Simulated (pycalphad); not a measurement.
An equivalent pycalphad script:

```python
from pycalphad import Database, equilibrium, calculate, variables as v
import numpy as np
db = Database('COST507.tdb')
comps = ['AL', 'FE', 'MG', 'MN', 'VA']
phases = ['AL11MN4', 'AL12MN', 'AL13FE4', 'AL2FE', 'AL4MN', 'AL5FE2', 'AL5FE4', 'AL6MN', 'AL8MN5_D810', 'ALMGMN_T', 'ALMG_BETA', 'ALMG_EPS', 'ALMG_GAMMA', 'BCC_B2', 'CBCC_A12', 'CUB_A13', 'FCC_A1', 'HCP_A3', 'LIQUID']
eq = equilibrium(db, comps, phases, {v.X('FE'): 0.0319, v.X('MG'): 0.0287, v.X('MN'): 0.0159, v.T: np.arange(1650, 349, -25), v.P: 101325, v.N: 1}, output=['HM', 'SM'])
```

Source of the numbers: pycalphad with the COST 507 light-alloy database (1999); pressure 1 atm. No gas phase is included, though pure Mg would boil below 1377 °C. These are 1990s assessments: newer ones move some temperatures and phases. The system is extrapolated from its subsystems; higher-order compounds may be missing. Amounts are mole fractions of atoms. Diffusion is slow at the low end, where real alloys seldom reach equilibrium.

Results at three of the temperatures:

```
T = 1550.00 K, P = 101325 Pa, N = 1 mol of atoms
G = -93866 J/mol, H = 44932 J/mol, S = 89.55 J/(mol K)  (SER reference)
chemical potentials (J/mol): Al -88537, Fe -175445, Mg -134184, Mn -166933
phase             fraction      x(Al)      x(Fe)      x(Mg)      x(Mn)
LIQUID              1.0000     0.9235     0.0319     0.0287     0.0159
```

```
T = 775.00 K, P = 101325 Pa, N = 1 mol of atoms
G = -34419 J/mol, H = 7221 J/mol, S = 53.73 J/(mol K)  (SER reference)
chemical potentials (J/mol): Al -29063, Fe -132819, Mg -47376, Mn -124661
phase             fraction      x(Al)      x(Fe)      x(Mg)      x(Mn)
FCC_A1              0.7069     0.9592   2.04e-05     0.0406   0.000161
AL6MN               0.2312     0.8571     0.0806       none     0.0622
AL13FE4             0.0620     0.7636     0.2137       none     0.0226
```

```
T = 400.00 K, P = 101325 Pa, N = 1 mol of atoms
G = -17492 J/mol, H = -3588 J/mol, S = 34.76 J/(mol K)  (SER reference)
chemical potentials (J/mol): Al -11771, Fe -125246, Mg -19172, Mn -130553
phase             fraction      x(Al)      x(Fe)      x(Mg)      x(Mn)
FCC_A1              0.6227     0.9805   2.79e-10     0.0195   4.16e-10
AL6MN               0.3346     0.8571     0.0953       none     0.0475
ALMG_BETA           0.0427     0.6114       none     0.3886       none
```

Changes of the phase set, refined by bisection:

```
T (°C)                       phases above                       phases below
------  ---------------------------------  ---------------------------------
867.3                              LIQUID                   AL13FE4 + LIQUID
712.8                    AL13FE4 + LIQUID           AL13FE4 + AL6MN + LIQUID
638.2            AL13FE4 + AL6MN + LIQUID  AL13FE4 + AL6MN + FCC_A1 + LIQUID
601.8   AL13FE4 + AL6MN + FCC_A1 + LIQUID           AL13FE4 + AL6MN + FCC_A1
261.3            AL13FE4 + AL6MN + FCC_A1                     AL6MN + FCC_A1
216.6                      AL6MN + FCC_A1         AL6MN + ALMG_BETA + FCC_A1
```

Database names, with the compositions (at.%) that they take in these runs: AL13FE4: Al 76 Fe 20-22 Mn 1-4; AL6MN: Al 86 Fe 6-10 Mn 5-9; ALMG_BETA: Al 61 Mg 39. FCC_A1 is fcc. An entry "none" or "no" means that the model of the phase leaves that element out.
